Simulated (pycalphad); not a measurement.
Computed with pycalphad from the COST 507 light-alloy database (1999), at 1 atm. The data set is of 1999 and partly superseded. Kinetics are ignored, which matters at the lower temperatures.

Molar enthalpy of Mg-1.23Zn-0.34Cu (at.%) in equilibrium (SER reference):

| T (K) | H (kJ/mol) | phases |
|---|---|---|
| 1050 | 30.24 | liquid |
| 1000 | 28.52 | liquid |
| 950 | 26.79 | liquid |
| 925 | 25.93 | liquid |
| 900 | 21.01 | liquid + hcp |
| 850 | 16.23 | hcp + liquid |
| 800 | 14.18 | hcp + liquid |
| 750 | 12.50 | hcp + liquid |
| 700 | 10.71 | hcp + LAVES_C15 |
| 675 | 9.97 | hcp + LAVES_C15 |
| 650 | 9.24 | hcp + LAVES_C15 |
| 600 | 7.81 | hcp + LAVES_C15 |
| 550 | 6.40 | hcp + LAVES_C15 |
| 500 | 5.02 | hcp + LAVES_C15 |
| 450 | 3.65 | hcp + LAVES_C15 + LAVES_C36 |
| 400 | 2.30 | hcp + LAVES_C36 + LAVES_C15 |
| 350 | 0.99 | hcp + LAVES_C36 |

Cooling from 925 K to 700 K, across the freezing range, releases 15.2 kJ/mol, or 610 J/g. The slope is 34 J/(mol K) in the liquid and 29 J/(mol K) just below the solidus, where it includes any heat of precipitation. Liquidus 911 K, solidus 721 K. Changes were sought between steps of 25 K, so a narrower field can be missed.

Database names, with the compositions (at.%) that they take in these runs: LAVES_C15: Zn 36-45 Mg 33 Cu 22-30; LAVES_C36: Zn 50 Mg 33 Cu 16.
